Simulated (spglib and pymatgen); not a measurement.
# CaPb: one structure

A powder of CaPb is tetragonal.

Simulated powder pattern, Cu Kα, λ = 1.54184 Å (kinematic, ideal powder, no thermal factors, no anomalous dispersion; the 18 strongest lines at most, above 1 %, up to 2θ = 90°):

| 2θ (°) | I/Imax (%) |
|---|---|
| 19.18 | 35 |
| 24.97 | 38 |
| 31.67 | 100 |
| 35.60 | 37 |
| 38.93 | 14 |
| 40.75 | 22 |
| 46.80 | 15 |
| 51.23 | 13 |
| 53.77 | 23 |
| 55.20 | 9.7 |
| 57.80 | 8.5 |
| 61.49 | 30 |
| 65.98 | 12 |
| 66.16 | 12 |
| 71.89 | 9.3 |
| 84.06 | 6.5 |
| 86.24 | 6.1 |
| 88.10 | 12 |

Problem. Index the lines and give the lattice centring and cell parameters.

Solution. Centring P, a = 3.567 Å, b = 3.567 Å, c = 4.628 Å, α = 90.00°, β = 90.00°, γ = 90.00°. Lines: 19.18° (001), 24.97° (100), 31.67° (101), 35.60° (110), 38.93° (002), 40.75° (111), 46.80° (102), 51.23° (200), 53.77° (112), 55.20° (201), 57.80° (210), 61.49° (211), 65.98° (103), 66.16° (202), 71.89° (212), 84.06° (301), 86.24° (310), 88.10° (213). The structure behind the pattern has space group P4/mmm (No. 123); the lines alone need not fix it.

The structure is the DFT-relaxed one (GGA, GGA+U or r2SCAN) of Materials Project entry mp-20034. By spglib and pymatgen, symprec 0.01 Å.
